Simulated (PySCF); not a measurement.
Br4Ge. Atoms are numbered in the order given.

```xyz
5

Br    -1.3312     1.3312     1.3312
Ge     0.0000     0.0000     0.0000
Br     1.3312     1.3312    -1.3312
Br     1.3312    -1.3312     1.3312
Br    -1.3312    -1.3312    -1.3312
```
Charge 0, spin multiplicity 1.

Geometry: B3LYP-D3(BJ)/def2-SVP. The isomer is the one that the SMILES or the coordinates give; other isomers of the formula were not compared.

These are ωB97X/def2-TZVP (PySCF) values and carry that method's errors.

```
Quantity                                                                                                          Result
---------------------------------------------------------------------------------------------  -------------------------
total energy                                                                                        -12373.96535 hartree
point group                                                                                                           Td
highest occupied level                                                                                         -11.15 eV
lowest empty level                                                                                              -1.12 eV
orbital gap                                                                                                     10.02 eV
dipole moment                                                                                                     0.00 D
quadrupole, principal values (traceless, Buckingham form, about the centre of nuclear charge)       0.00, 0.00, 0.00 D·Å
mean static polarisability                                                                        107.6 bohr³ (15.94 Å³)
polarisability, principal values                                                               107.6, 107.6, 107.6 bohr³
```
